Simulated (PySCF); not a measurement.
Gas-phase reaction: WO3 + O + H2 → WO2(OH)2

Computed with PySCF and rigid-rotor harmonic-oscillator thermochemistry at 1 bar. † marks an energy on the PBE0/def2-TZVP geometry and frequencies. MP2 freezes the core. Open shells (unrestricted): O (multiplicity 3); the rest are closed-shell singlets. Spin-orbit splitting is ignored; it lowers the true energy and changes the entropy of O. B3LYP is the form with VWN-RPA correlation. W: scalar-relativistic def2 core potential, no spin-orbit coupling. MP2 isn't extrapolated to the basis-set limit.

MP2/def2-TZVPP† gives ΔH°(298 K) = -818 kJ.

### Question
What do HF/def2-TZVP†, M06-2X/def2-TZVP†, B3LYP/def2-TZVP† give?

### Answer
HF/def2-TZVP†: -665 kJ; M06-2X/def2-TZVP†: -849 kJ; B3LYP/def2-TZVP†: -806 kJ. For scale, ΔH°(298 K) is -818 kJ at this level, -846 kJ at ωB97M-V/def2-TZVP†, and runs from -1159 to -665 kJ over the 18 levels computed.
